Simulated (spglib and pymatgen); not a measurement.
```
CELL_PARAMETERS angstrom
      6.97132     0.00000     0.00000
     -3.48566     6.03734     0.00000
      0.00000     0.00000     5.61561
ATOMIC_POSITIONS crystal
  Na 0.17411 0.34823 0.25000
  Na 0.82589 0.65177 0.75000
  Na 0.82589 0.17411 0.75000
  Na 0.17411 0.82589 0.25000
  Na 0.65177 0.82589 0.25000
  Na 0.34823 0.17411 0.75000
  Cd 0.33333 0.66667 0.75000
  Cd 0.66667 0.33333 0.25000
```

**Question.** Write the same structure as an XYZ file.

**Answer.** 
```xyz
8
Lattice="6.9713 0.0000 0.0000 -3.4857 6.0373 0.0000 0.0000 0.0000 5.6156" Properties=species:S:1:pos:R:3 pbc="T T T"
Na     0.0000     2.1024     1.4039
Na     3.4857     3.9350     4.2117
Na     5.1506     1.0512     4.2117
Na    -1.6649     4.9862     1.4039
Na     1.6649     4.9862     1.4039
Na     1.8207     1.0512     4.2117
Cd     0.0000     4.0249     4.2117
Cd     3.4857     2.0124     1.4039
```

The structure is the DFT-relaxed one (GGA, GGA+U or r2SCAN) of Materials Project entry mp-983509. By spglib and pymatgen, symprec 0.01 Å.
